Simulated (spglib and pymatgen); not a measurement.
Space group Pnma (No. 62); a = 7.3899 Å, b = 4.1877 Å, c = 8.5690 Å, α = β = γ = 90.00°

```tsv
atom	site	symmetry	x	y	z
Yb	4c	.m.	0.0330	0.2500	0.6748
Mg	4c	.m.	0.1372	0.2500	0.0610
Pd	4c	.m.	0.2652	0.2500	0.3708
```

The cell is strained by -3 % along [100]; perpendicular directions and fractional coordinates are kept.

Problem. Give the symmetry of the changed crystal and its independent sites.

Solution. Orthorhombic, point group mmm (order 8, from 8), Pearson symbol oP12. Geometry alone; nothing is said of energy. Sites in one of the equivalent settings:

Space group Pnma (No. 62); a = 7.168 Å, b = 4.188 Å, c = 8.569 Å, α = 90.00°, β = 90.00°, γ = 90.00°

```json
[
 {"atom": "Yb", "site": "4c", "symmetry": ".m.", "x": "0.0330", "y": "0.2500", "z": "0.6748"},
 {"atom": "Mg", "site": "4c", "symmetry": ".m.", "x": "0.1372", "y": "0.2500", "z": "0.0610"},
 {"atom": "Pd", "site": "4c", "symmetry": ".m.", "x": "0.2652", "y": "0.2500", "z": "0.3708"}
]
```

Structure: Materials Project mp-11098, relaxed with DFT. (spglib and pymatgen; tolerance 0.01 Å.)
